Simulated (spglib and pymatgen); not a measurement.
Space group Pnma (No. 62); a = 12.736 Å, b = 3.822 Å, c = 12.931 Å, α = β = γ = 90.00°

| atom | site | symmetry | x | y | z |
|---|---|---|---|---|---|
| Ca | 4c | .m. | 0.1317 | 0.2500 | 0.0836 |
| Lu | 4c | .m. | 0.1064 | 0.7500 | 0.4168 |
| Lu | 4c | .m. | 0.3528 | 0.2500 | 0.2977 |
| S | 4c | .m. | 0.2176 | 0.7500 | 0.2390 |
| S | 4c | .m. | 0.2409 | 0.2500 | 0.4724 |
| S | 4c | .m. | 0.0314 | 0.2500 | 0.8806 |
| S | 4c | .m. | 0.4658 | 0.2500 | 0.1179 |

Primitive lattice vectors (Å):
```
12.7360   0.0000   0.0000
 0.0000   3.8220   0.0000
 0.0000   0.0000  12.9314
```

Question: Give the reciprocal lattice vectors (with 2π) and the volume of the Brillouin zone.

Answer: rows in 1/Å:
```
0.4933  0.0000  0.0000
0.0000  1.6439  0.0000
0.0000  0.0000  0.4859
```

Zone volume 0.3941 Å⁻³.

Question: Reduce the Γ-centred 2×6×2 Monkhorst–Pack mesh by symmetry and time reversal: how many points are left?

Answer: 16 of 24.

The structure is the DFT-relaxed one (GGA, GGA+U or r2SCAN) of Materials Project entry mp-505362. Worked out with spglib and pymatgen to 0.01 Å.
